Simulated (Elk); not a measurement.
```
CELL_PARAMETERS angstrom
      4.55629     0.00000     0.00000
      0.00000     4.55629     0.00000
      0.00000     0.00000     4.55629
ATOMIC_POSITIONS crystal
  Cs 0.00000 0.00000 0.01097
  I  0.50000 0.50000 0.50000
```

Method: PBEsol, all-electron FP-LAPW, Elk's shipped species files, APW+lo basis with extra local orbitals (Elk).

The set-up and first iterations of an Elk log for CsI (P4mm, 2 atoms in the cell):

```
│ Elk code version 10.2.4 │

All units are atomic (Hartree, Bohr, etc.)

│ Ground-state run starting from atomic densities │

Lattice vectors :
   8.610140246       0.000000000       0.000000000
   0.000000000       8.610140246       0.000000000
   0.000000000       0.000000000       8.610140246

Unit cell volume      :    638.3085717
Brillouin zone volume :   0.3886054871

Muffin-tin inner radius fraction :   0.1000000000E-01

Nuclei treated as point charges

Species :    1 (Cs)
 parameters loaded from : Cs.in
 name : caesium
 nuclear charge    :   -55.00000000
 electronic charge :    55.00000000
 atomic mass :    242271.8144
 muffin-tin radius :    2.800000000
 number of radial points in muffin-tin :    697
 atomic positions (lattice), magnetic fields (Cartesian) :
   1 :   0.00000000  0.00000000  0.00000000    0.00000000  0.00000000  0.00000000

Species :    2 (I)
 parameters loaded from : I.in
 name : iodine
   [... lines left out ...]
 using average radius
Maximum |G+k| for APW functions       :    3.674074074
Maximum (1/2)|G+k|²                   :    6.749410151
Maximum |G| for potential and density :    14.00000000
 potential will be trimmed for |G| > 2 gkmax
Constant for pseudocharge density :   10
Radial integration step length :    4

G-vector grid sizes :     40    40    40
Number of G-vectors :    29423

Maximum angular momentum used for
 APW functions                      :    8
 outer part of muffin-tin           :    6
 inner part of muffin-tin           :    2

Total nuclear charge    :   -108.0000000
Total core charge       :    72.00000000
Total valence charge    :    36.00000000
Total excess charge     :    0.000000000
Total electronic charge :    108.0000000

Effective Wigner radius, rₛ :    1.121603710

Number of empty states         :    8
Total number of valence states :   26
Total number of core states    :   72

Conduction state local-orbitals added automatically
Total number of local-orbitals :  163

Exchange-correlation functional :     22     0     0
 PBEsol, Phys. Rev. Lett. 100, 136406 (2008)
 gradient requirement :    1
 generalised gradient approximation (GGA)

Smearing type :    3
 Fermi-Dirac
Smearing width :   0.3674930000E-03
Effective electronic temperature (K) :    116.0451112

Mixing type :    3
 Broyden mixing, J. Phys. A: Math. Gen. 17, L317 (1984)

Kohn-Sham potential initialised from atomic data
│ Self-consistent loop started │
│ Loop number : 1 │
 total energy                :     -14915.1357582
│ Loop number : 2 │
 total energy                :     -14915.0455893
RMS change in Kohn-Sham potential (target) :   0.1064911802     (  0.1000000000E-05)
Absolute change in total energy (target)   :   0.9016893304E-01 (  0.1000000000E-03)
│ Loop number : 3 │
 total energy                :     -14914.4330769
RMS change in Kohn-Sham potential (target) :   0.1003111236     (  0.1000000000E-05)
Absolute change in total energy (target)   :   0.6350546508     (  0.1000000000E-03)
│ Loop number : 4 │
 total energy                :     -14910.5071333
RMS change in Kohn-Sham potential (target) :   0.6420176539E-01 (  0.1000000000E-05)
Absolute change in total energy (target)   :    4.084707286     (  0.1000000000E-03)
│ Loop number : 5 │
 total energy                :     -14906.4817020
RMS change in Kohn-Sham potential (target) :   0.2565286972E-01 (  0.1000000000E-05)
Absolute change in total energy (target)   :    5.046608055     (  0.1000000000E-03)
│ Loop number : 6 │
 total energy                :     -14906.0063249
RMS change in Kohn-Sham potential (target) :   0.2162461763E-01 (  0.1000000000E-05)
Absolute change in total energy (target)   :    1.737029102     (  0.1000000000E-03)
│ Loop number : 7 │
 total energy                :     -14901.8524635
RMS change in Kohn-Sham potential (target) :   0.2421027667E-01 (  0.1000000000E-05)
   [... lines left out ...]
```

How does the run end?

The run ended unconverged after 200 iterations. It gives no final result for the task that was set. The log goes on:

```
Absolute change in total energy (target)   :   0.9071499353     (  0.1000000000E-03)
│ Loop number : 134 │
 total energy                :     -14901.2508024
   [... lines left out ...]
RMS change in Kohn-Sham potential (target) :   0.2761058336E-01 (  0.1000000000E-05)
Absolute change in total energy (target)   :   0.6344207362     (  0.1000000000E-03)
│ Loop number : 198 │
 total energy                :     -14902.1168435
RMS change in Kohn-Sham potential (target) :   0.2361691077E-01 (  0.1000000000E-05)
Absolute change in total energy (target)   :    1.977185790     (  0.1000000000E-03)
│ Loop number : 199 │
 total energy                :     -14901.9009255
RMS change in Kohn-Sham potential (target) :   0.2136373932E-01 (  0.1000000000E-05)
Absolute change in total energy (target)   :   0.7102144172     (  0.1000000000E-03)
│ Loop number : 200 │
Reached self-consistent loops maximum

Energies :
 Fermi                       :     0.100597242374
 total energy                :     -14901.6963918

Density of states at Fermi energy :   0.2721421552E-06
 (states/Hartree/unit cell)

Estimated indirect band gap :   0.1351413574
 from k-point      3 to k-point      1
Estimated direct band gap   :   0.1383563165
 at k-point      1

Charges :
 core                        :    72.00000000
 valence                     :    36.00000000
 interstitial                :    4.014037159
 muffin-tins (core leakage)
  species :    1 (Cs)
   atom    1                 :    52.99817229     (  0.1252919541E-04)
  species :    2 (I)
   atom    1                 :    50.98779055     (  0.2039218887E-03)
 total in muffin-tins        :    103.9859628
 total calculated charge     :    107.9941139
 total charge                :    108.0000000
 error                       :   0.5886146182E-02

│ Self-consistent loop stopped │
```

The starting cell has typed, rounded lattice constants, without a prior relaxation at this level. Its lattice was rescaled by up to half a per cent. One atom was moved a little off its site on purpose. Spin-orbit coupling is off. Values depend on the basis (sphere radii, cutoffs, local orbitals), which need not be converged.

The run was DFT, PBEsol, all-electron FP-LAPW, Elk's shipped species files, APW+lo basis with extra local orbitals. Main settings of its input:

| setting | value |
|---|---|
| xctype | 22 |
| rgkmax | 9.92 |
| stype | 3 |
| swidth | 0.000367493 Ha |
| ngridk | 2 2 2 |
| gmaxvr | 14 1/bohr |
| nxlo | 2 |
| lorbcnd | true |
| lmaxi | 2 |
